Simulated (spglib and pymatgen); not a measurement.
## Tm(MnSi)2 in I4/mmm

Space group I4/mmm (No. 139); a = b = 3.845 Å, c = 10.403 Å, α = β = γ = 90.00°

```json
[
 {"atom": "Tm", "site": "2a", "symmetry": "4/mmm", "x": "0.0000", "y": "0.0000", "z": "0.0000"},
 {"atom": "Mn", "site": "4d", "symmetry": "-4m2", "x": "0.0000", "y": "0.5000", "z": "0.2500"},
 {"atom": "Si", "site": "4e", "symmetry": "4mm", "x": "0.0000", "y": "0.0000", "z": "0.3839"}
]
```

In the conventional cell, repeated periodically, the Si atom at (0.0000, 0.0000, 0.3839) of the first cell is replaced by Sc; no atom relaxes.

Problem. Give the symmetry of the changed crystal and its independent sites.

Solution. Tetragonal, point group 4mm (order 8, from 16), Pearson symbol tP10. Geometry alone; nothing is said of energy. Sites in one of the equivalent settings:

Space group P4mm (No. 99); a = 3.845 Å, b = 3.845 Å, c = 10.403 Å, α = 90.00°, β = 90.00°, γ = 90.00°

```csv
atom,site,symmetry,x,y,z
Tm,1a,4mm,0.0000,0.0000,0.0000
Mn,2c,2mm.,0.0000,0.5000,0.2500
Sc,1a,4mm,0.0000,0.0000,0.3839
Si,1b,4mm,0.5000,0.5000,0.1161
Tm,1b,4mm,0.5000,0.5000,0.5000
Mn,2c,2mm.,0.0000,0.5000,0.7500
Si,1b,4mm,0.5000,0.5000,0.8839
Si,1a,4mm,0.0000,0.0000,0.6161
```

Structure: Materials Project mp-1207007, relaxed with DFT. Analysis: spglib and pymatgen, 0.01 Å.
